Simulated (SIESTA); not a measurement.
SIESTA 5.4.2, DFT, PBE, numerical atomic orbitals DZP, PseudoDojo PBE standard norm-conserving (rewritten from UPF to PSML): CsPbBr3, atoms displaced (from the phase in space group 62, mp-567629) (Br12Cs4Pb4), 20 atoms. Basis and mesh were picked for this test and aren't claimed converged.

```json
{
  "cell": "8.45, 11.88, 8.10 Å; 90, 90, 90°",
  "distance_to_the_nearest_atom": "2.90 to 3.65 Å",
  "task": "scf",
  "k mesh": "4×2×4",
  "PAO.BasisSize": "DZP",
  "PAO.EnergyShift": "0.01 Ry",
  "MeshCutoff": "300 Ry",
  "ElectronicTemperature": "300 K",
  "MaxSCFIterations": "200",
  "SCF.DM.Tolerance": "0.0001",
  "Diag.ParallelOverK": "true",
  "SolutionMethod": "diagon (default)",
  "Diag.Algorithm": "Divide-and-Conquer (default)",
  "SCF.H.Tolerance": "0.001 eV (default)",
  "k-points": "23",
  "basis_orbitals": "264",
  "electrons": "176",
  "real_space_mesh": "90×128×90"
}
```

Settings of this run: SCF.Mixer.Method = linear, SCF.Mixer.Weight = 0.25, SCF.Mixer.History = 6, SCF.Mixer.Restart = 0, SCF.Mix.First = true, SCF.Mix = Hamiltonian; 2 ranks.

```
iteration   FreeEng (eV)     dDmax  dHmax (eV)
---------  -------------  --------  ----------
1          -15299.218551  0.754844    5.222929
2          -15301.164087  0.039797    3.019607
3          -15301.728993  0.025185    1.771870
4          -15301.902731  0.016403    1.061405
5          -15301.961889  0.010887    0.649684
6          -15301.984270  0.007315    0.405457
7          -15301.993439  0.004954    0.257115
8          -15301.997387  0.003375    0.165098
9          -15301.999137  0.002309    0.107025
10         -15301.999926  0.001583    0.069877
11         -15302.000285  0.001087    0.045868
12         -15302.000450  0.000748    0.030231
13         -15302.000527  0.000515    0.019988
14         -15302.000562  0.000355    0.013248
15         -15302.000579  0.000245    0.008799
16         -15302.000587  0.000169    0.005853
17         -15302.000591  0.000117    0.003900
18         -15302.000592  0.000081    0.002601
19         -15302.000593  0.000056    0.001737
20         -15302.000594  0.000039    0.001161
21         -15302.000594  0.000027    0.000777
```

It converged after 21 SCF iterations.

Which change of one setting makes this cycle converge in far fewer steps?

Several could match; the one computed here: SCF.Mixer.Method = Pulay (9 SCF iterations) or SCF.Mixer.Method = Broyden (10 SCF iterations), all else kept. The first change moves the result by: energy equal as printed, forces (largest component) 0.033 meV/Å, pressure under 0.001 GPa. Counts are of single runs.
